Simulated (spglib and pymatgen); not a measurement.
Total pair distribution g(r) of the ideal crystal, all pairs weighted alike, broadened by a Gaussian of σ = 0.08 Å:

```
r (Å)  g(r)
-----  ----
2.0    0.00
2.1    0.03
2.2    0.39
2.3    1.77
2.4    2.83
2.5    1.65
2.6    0.89
2.7    0.92
2.8    0.86
2.9    1.15
3.0    1.71
3.1    2.54
3.2    2.20
3.3    1.32
3.4    0.70
3.5    0.57
3.6    0.60
3.7    0.64
3.8    0.60
3.9    0.69
4.0    0.41
4.1    0.58
4.2    1.08
4.3    1.40
4.4    1.27
4.5    0.97
4.6    0.76
4.7    0.54
4.8    0.71
4.9    0.92
5.0    1.04
5.1    1.27
5.2    1.33
5.3    1.06
5.4    0.85
5.5    1.02
5.6    1.08
5.7    1.10
5.8    1.35
5.9    1.37
6.0    1.14
```

To which candidate does the pair distribution belong?
(A) Y2Co3Ge5, C2/c (No. 15), a = 11.1344 Å, b = 11.7609 Å, c = 5.7572 Å, α = γ = 90.00°, β = 119.12°
(B) Y5Ge3C, P6₃/mcm (No. 193), a = b = 8.4879 Å, c = 6.5054 Å, α = β = 90.00°, γ = 120.00°
(C) Y6CoBr10, P-1 (No. 2), a = 7.2791 Å, b = 8.9573 Å, c = 9.1244 Å, α = 108.24°, β = 97.12°, γ = 105.36°
(D) YGePd, Imm2 (No. 44), a = 4.4154 Å, b = 21.1698 Å, c = 7.6571 Å, α = β = γ = 90.00°

A, Y2Co3Ge5, C2/c (No. 15), a = 11.1344 Å, b = 11.7609 Å, c = 5.7572 Å, α = γ = 90.00°, β = 119.12°

Other candidates: Y6CoBr10, DFT-relaxed, Materials Project mp-1205373; Y5Ge3C, DFT-relaxed, Materials Project mp-1178768; YGePd, DFT-relaxed, Materials Project mp-1190225.

Coordinates from mp-1189611 of the Materials Project (computed, not measured). By spglib and pymatgen, symprec 0.01 Å.
